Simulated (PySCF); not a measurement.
Computed shifts of a molecule C3H7BO2, HF/pcSseg-1 (PySCF), GIAO, gas phase, equivalent atoms averaged, in ppm (number of nuclei): ¹³C: 77.2 (1), 59.4 (1), 5.3 (1). ¹H: 4.78 (2), 3.66 (1), 1.18 (1), 1.00 (3). References: ¹³C against TMS (σ = 192.6 ppm); ¹¹B against BF3 (σ = 102.7 ppm); ¹⁷O against H2O (σ = 333.0 ppm); ¹H against TMS (σ = 31.99 ppm), references at their B3LYP-D3(BJ)/def2-TZVP geometries, non-relativistic. Geometry optimised at B3LYP-D3(BJ)/def2-SVP. One conformer was computed; it need not be the lowest.

Question: Which molecule gave these data?
A. CB1OCCO1
B. CB(C)OC=O
C. CBOC(C)=O
D. CB1OC[C@H]1O

Answer: D, CB1OC[C@H]1O
